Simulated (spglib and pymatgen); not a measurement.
CeMn2(GeO3)4 in P4/nbm

Space group P4/nbm, origin choice 1 (No. 125); a = 9.989 Å, b = 9.989 Å, c = 4.969 Å, α = 90.00°, β = 90.00°, γ = 90.00°

```csv
atom,site,symmetry,x,y,z
Ce,2b,422,0.5000,0.5000,0.5000
Mn,4f,..2/m,0.2500,0.2500,0.5000
Ge,8k,.2.,0.0000,0.2740,0.0000
O,16n,1,0.0834,0.1863,0.2560
O,8m,..m,0.3800,0.1200,0.1730
```

Question: How many optical modes are there at Γ, of which symmetry, and which show in IR and Raman spectra?

Answer: Point group 4/mmm, 38 atoms in the primitive cell, 114 modes. Γ = 6A1g + 7A2g + 5B1g + 7B2g + 13Eg + 6A1u + 10A2u + 8B1u + 7B2u + 16Eu. Acoustic: A2u + Eu. IR active: 9A2u + 15Eu. Raman active: 6A1g + 5B1g + 7B2g + 13Eg. Silent: 7A2g + 6A1u + 8B1u + 7B2u. (Labels as in phonopy's character tables, standard setting.)

Structure: Materials Project mp-21635, relaxed with DFT. Worked out with spglib and pymatgen to 0.01 Å.
